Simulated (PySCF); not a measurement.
Gas-phase reaction: MoO3 + H2O = MoO2(OH)2

Energies from PySCF, thermal terms from the rigid-rotor harmonic-oscillator model, ideal gas at 1 bar. † marks an energy on the PBE0/def2-TZVP geometry and frequencies. CCSD(T) freezes the core. All species are closed-shell singlets. Mo: scalar-relativistic def2 core potential, no spin-orbit coupling. CCSD(T) isn't extrapolated to the basis-set limit. Strong static correlation: MoO3. Warning, large T1 diagnostic: MoO2(OH)2, MoO3 (CCSD(T)/def2-TZVPP†).

CCSD(T)/def2-TZVPP† gives ΔH°(298 K) = -285 kJ.

What do ωB97M-V/def2-TZVP†, ωB97X-V/def2-TZVP†, r2SCAN/def2-TZVP† give?

ωB97M-V/def2-TZVP†: -311 kJ; ωB97X-V/def2-TZVP†: -313 kJ; r2SCAN/def2-TZVP†: -304 kJ. For scale, ΔH°(298 K) is -285 kJ at this level, -311 kJ at ωB97M-V/def2-TZVP†, and runs from -390 to -254 kJ over the 18 levels computed.
